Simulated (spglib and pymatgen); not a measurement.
# MoCl5 structure problem

```yaml
crystal:
  lattice:
    - [6.22586, 0.00000, 0.00000]
    - [-2.96247, 6.02742, 0.00000]
    - [-0.13158, -3.34593, 8.50677]
  atoms:
    - { symbol: Mo, position: [0.10314, 0.71293, 0.71552] }
    - { symbol: Mo, position: [0.89686, 0.28707, 0.28448] }
    - { symbol: Cl, position: [0.24508, 0.68986, 0.45545] }
    - { symbol: Cl, position: [0.75492, 0.31014, 0.54455] }
    - { symbol: Cl, position: [0.12206, 0.13543, 0.35716] }
    - { symbol: Cl, position: [0.87794, 0.86457, 0.64284] }
    - { symbol: Cl, position: [0.42964, 0.07254, 0.83972] }
    - { symbol: Cl, position: [0.57036, 0.92746, 0.16028] }
    - { symbol: Cl, position: [0.05743, 0.30703, 0.06629] }
    - { symbol: Cl, position: [0.94257, 0.69297, 0.93371] }
    - { symbol: Cl, position: [0.29733, 0.50382, 0.73647] }
    - { symbol: Cl, position: [0.70267, 0.49618, 0.26353] }
```

### Question
Give it as an XYZ file.

### Answer

```xyz
12
Lattice="6.2259 0.0000 0.0000 -2.9625 6.0274 0.0000 -0.1316 -3.3459 8.5068" Properties=species:S:1:pos:R:3 pbc="T T T"
Mo    -1.5641     1.9030     6.0868
Mo     4.6959     0.7784     2.4200
Cl    -0.5778     2.6342     3.8744
Cl     3.7096     0.0473     4.6324
Cl     0.3117    -0.3787     3.0383
Cl     2.8201     3.0602     5.4685
Cl     2.3495    -2.3724     7.1433
Cl     0.7823     5.0539     1.3635
Cl    -0.5607     1.6288     0.5639
Cl     3.6925     1.0527     7.9429
Cl     0.2617     0.5726     6.2650
Cl     2.8701     2.1089     2.2418
```

Structure: Materials Project mp-569436, relaxed with DFT. By spglib and pymatgen, symprec 0.01 Å.
